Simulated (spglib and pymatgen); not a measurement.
Space group P-1 (No. 2); a = 4.096 Å, b = 7.119 Å, c = 10.199 Å, α = 107.19°, β = 93.91°, γ = 91.15°

| atom | site | symmetry | x | y | z |
|---|---|---|---|---|---|
| Te | 2i | 1 | 0.2118 | 0.3583 | 0.8686 |
| Pd | 2i | 1 | 0.7503 | 0.2570 | 0.0161 |
| I | 2i | 1 | 0.2939 | 0.1269 | 0.1668 |
| I | 2i | 1 | 0.2805 | 0.6715 | 0.3745 |

**Question.** What layers does a cut along (001) meet, and what is the surface unit cell?

**Answer.** Surface mesh 4.096 Å × 7.119 Å, angle 91.2°, area 29.15 Å². The stacking repeats (up to a lateral shift) every 9.715 Å. Layers (atoms within 0.1 Å grouped), per mesh:

| layer | height (Å) | atoms | gap to next (Å) |
|---|---|---|---|
| 1 | 0.00 | I | 2.02 |
| 2 | 2.02 | I | 0.34 |
| 3 | 2.36 | Te | 1.12 |
| 4 | 3.48 | Pd | 0.31 |
| 5 | 3.79 | Pd | 1.12 |
| 6 | 4.91 | Te | 0.34 |
| 7 | 5.26 | I | 2.02 |
| 8 | 7.28 | I | 2.44 |

Structure: Materials Project mp-2458827, relaxed with DFT. (spglib and pymatgen; tolerance 0.01 Å.)
